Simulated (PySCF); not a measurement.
Gas-phase reaction: C4H6 (butadiene) → 2 C2H3 (vinyl)

Computed with PySCF and rigid-rotor harmonic-oscillator thermochemistry at 1 bar. The comparison is the NASA 1993 polynomial table, which mixes measured and estimated data. † marks an energy on the PBE0/def2-TZVP geometry and frequencies. Open shells (unrestricted): C2H3 (vinyl) (multiplicity 2); the rest are closed-shell singlets. For this reaction the table lies outside the span of B3LYP, M06-2X, PBE0, r2SCAN, ωB97M-V, ωB97X-V in their largest bases here; which side is off was not settled. The table's entry may be an old estimate for C2H3 (vinyl) (not checked at source).

PBE0/def2-SVP† gives ΔH°(298 K) = 484.0 kJ.

**Question.** What does LDA/def2-TZVP† give, and where does the table lie?

**Answer.** LDA/def2-TZVP†: 546.6 kJ. Table: 489.5 kJ.
